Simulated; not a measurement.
A set of related cells and their band gap.

Cell A: a stack of composition Al2Sb2 on the in-plane vectors of AlSb (zinc blende, F-43m) (110), but not a cut of that crystal, 4 atoms, rectangular cell of 4.40 × 6.23 Å (27.4 Å²), symmetry Pmn2₁, 2.8 Å thick under 16 Å of vacuum, so it may be strained; planes from bottom to top: Sb | Al × 2 | Sb; a model cell; spin state with PBE: run without spin, k-point mesh 7×5×1.
```yaml
crystal:
  lattice:
    - [4.40213, 0.00000, 0.00000]
    - [0.00000, 6.22555, 0.00000]
    - [0.00000, 0.00000, 18.78668]
  atoms:
    - { symbol: Al, position: [0.00000, 0.95931, 0.48589] }
    - { symbol: Sb, position: [0.50000, 0.79069, 0.42662] }
    - { symbol: Al, position: [0.50000, 0.45931, 0.51411] }
    - { symbol: Sb, position: [0.00000, 0.29069, 0.57338] }
```

Cell B: a slab of composition Al3Sb3 built on AlSb (zinc blende, F-43m) (110), with 4 atoms on that crystal's sites, 6 atoms, rectangular cell of 4.40 × 6.23 Å (27.4 Å²), symmetry Pmm2, 4.9 Å thick under 16 Å of vacuum, in-plane vectors held at the crystal's; planes from bottom to top: Sb | Al | AlSb | Al | Sb; spin state with PBE: run without spin, k-point mesh 7×5×1.
```
CELL_PARAMETERS angstrom
      4.40213     0.00000     0.00000
      0.00000     6.22555     0.00000
      0.00000     0.00000    20.67638
ATOMIC_POSITIONS crystal
  Al 0.00000 0.95830 0.41710
  Sb 0.50000 0.74508 0.38128
  Al 0.50000 0.55190 0.50000
  Sb 0.00000 0.29133 0.50000
  Al 0.00000 0.95830 0.58290
  Sb 0.50000 0.74508 0.61872
```

Cell C: a slab of composition Al5Sb5 built on AlSb (zinc blende, F-43m) (110), with 8 atoms on that crystal's sites, 10 atoms, rectangular cell of 4.40 × 6.23 Å (27.4 Å²), symmetry Pmm2, 9.3 Å thick under 16 Å of vacuum, in-plane vectors held at the crystal's; planes from bottom to top: Sb | Al | AlSb × 3 | Al | Sb; spin state with PBE: run without spin, k-point mesh 7×5×1.
```xyz
10
Lattice="4.4021 0.0000 0.0000 0.0000 6.2256 0.0000 0.0000 0.0000 25.1324" Properties=species:S:1:pos:R:3 pbc="T T T"
Al     4.4021     5.8583     8.7300
Sb     2.2011     4.5873     7.9121
Al     2.2011     3.2867    10.2852
Sb     0.0000     1.7170    10.3786
Al     4.4021     0.1273    12.5662
Sb     2.2011     4.7711    12.5662
Al     2.2011     3.2867    14.8472
Sb     0.0000     1.7170    14.7538
Al     4.4021     5.8583    16.4024
Sb     2.2011     4.5873    17.2203
```

Cell D: AlSb (zinc blende, F-43m), 2 atoms in the cell, a perfect crystal on lattice vectors that match the other cells', k-point mesh 7×5×14 on the run's own vectors.

All numbers come from an electronic-structure code, plane waves with PAW, the program's default PAW set, cutoff 420 eV, 500 eV for r2SCAN. The structures are at rest with PBE, within the held lattices; other levels are single points on them. Neutral cells; Fermi-Dirac smearing of at most 0.05 eV in the solids, energies taken to zero width. The lattices are those relaxed with PBE or held as stated, so at other levels the solids can be strained, which adds to the spread. Cells are local rest points, mostly with their start's symmetry. The runs are scalar-relativistic, without spin-orbit coupling. Values are for these cell sizes. A dispersion term ran beside these levels; it doesn't touch the electrons. Gaps are highest filled to lowest empty Kohn-Sham level on the run's k-point mesh, states of defects and surfaces included; edges off the mesh make the true gap smaller, and under 0.08 eV counts as none.

Q: Predict the band gap (eV) of each cell with r2SCAN.

A: 
```csv
system,r2SCAN
A,1.70
B,0.38
C,0.94
D,1.53
```

With r2SCAN the value is lowest for B and highest for A.

Q: How do the other levels compare?

A: 
```tsv
system	PBE
A	1.45
B	0.20
C	0.70
D	1.27
```

With PBE the value is lowest for B and highest for A.
